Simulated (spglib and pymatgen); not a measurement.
Total pair distribution g(r) of the ideal crystal, all pairs weighted alike, broadened by a Gaussian of σ = 0.08 Å:

```
r (Å) | g(r)
      1.8 |  0.00
      1.9 |  0.01
      2.0 | ## 0.23
      2.1 | ############ 1.76
      2.2 | ################### 2.81
      2.3 | ####### 0.95
      2.4 | # 0.15
      2.5 | ###### 0.82
      2.6 | ################### 2.79
      2.7 | ############################## 4.34
      2.8 | ################ 2.26
      2.9 | ## 0.28
      3.0 | # 0.13
      3.1 | ##### 0.71
      3.2 | ###### 0.92
      3.3 | ## 0.30
      3.4 | ## 0.22
      3.5 | ##### 0.74
      3.6 | ########## 1.45
      3.7 | ########## 1.43
      3.8 | ## 0.36
      3.9 |  0.02
      4.0 |  0.02
      4.1 | ### 0.39
      4.2 | ############# 1.94
      4.3 | ################ 2.31
      4.4 | ######## 1.10
      4.5 | ############ 1.68
      4.6 | ########### 1.57
      4.7 | #### 0.59
      4.8 | ##### 0.76
      4.9 | ####### 0.96
      5.0 | ##### 0.76
      5.1 | ##### 0.66
      5.2 | ##### 0.77
      5.3 | ## 0.27
      5.4 | # 0.07
      5.5 | #### 0.65
      5.6 | ############ 1.74
      5.7 | ########### 1.62
      5.8 | ############### 2.20
      5.9 | ############ 1.69
      6.0 | ##### 0.79
```

Q: Pick the candidate that matches the pair distribution.
A) LiFeP, P4/nmm, origin choice 1 (No. 129), a = b = 3.6669 Å, c = 5.8293 Å, α = β = γ = 90.00°
B) Li3PO4, Pmn2₁ (No. 31), a = 6.0575 Å, b = 5.2020 Å, c = 4.8134 Å, α = β = γ = 90.00°
C) K(FeP)2, I4/mmm (No. 139), a = b = 3.7633 Å, c = 12.5648 Å, α = β = γ = 90.00°
D) Li(CuP)2, I4/mmm (No. 139), a = b = 3.8508 Å, c = 9.4652 Å, α = β = γ = 90.00°

A: A, LiFeP, P4/nmm, origin choice 1 (No. 129), a = b = 3.6669 Å, c = 5.8293 Å, α = β = γ = 90.00°

Other candidates: Li(CuP)2, DFT-relaxed, Materials Project mp-7298; Li3PO4, DFT-relaxed, Materials Project mp-13725; K(FeP)2, DFT-relaxed, Materials Project mp-1206409.

Structure: Materials Project mp-20049, relaxed with DFT. (spglib and pymatgen; tolerance 0.01 Å.)
